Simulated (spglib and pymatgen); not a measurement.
Space group R-3c, hexagonal axes (No. 167); a = 6.6189 Å, b = 6.6189 Å, c = 18.1447 Å, α = 90.00°, β = 90.00°, γ = 120.00°

```csv
atom,site,symmetry,x,y,z
Ag,12c,3.,0.0000,0.0000,0.1572
Cl,18e,.2,0.3183,0.3183,0.7500
```

The cell is strained by -2 % along [111]; perpendicular directions and fractional coordinates are kept.

### Question
Which space group has the crystal after this change?

### Answer
Triclinic, point group -1 (order 2, from 12), Pearson symbol aP10. Sites in one of the equivalent settings:

Space group P-1 (No. 2); a = 6.6035 Å, b = 6.6150 Å, c = 7.0245 Å, α = 62.30°, β = 62.68°, γ = 60.06°

```json
[
 {"atom": "Ag", "site": "2i", "symmetry": "1", "x": "0.6572", "y": "0.6572", "z": "0.0283"},
 {"atom": "Ag", "site": "2i", "symmetry": "1", "x": "0.1572", "y": "0.1572", "z": "0.5283"},
 {"atom": "Cl", "site": "2i", "symmetry": "1", "x": "0.5683", "y": "0.2500", "z": "0.2500"},
 {"atom": "Cl", "site": "2i", "symmetry": "1", "x": "0.2500", "y": "0.9317", "z": "0.2500"},
 {"atom": "Cl", "site": "2i", "symmetry": "1", "x": "0.0683", "y": "0.4317", "z": "0.7500"}
]
```

Coordinates from mp-864635 of the Materials Project (computed, not measured). Analysis: spglib and pymatgen, 0.01 Å.
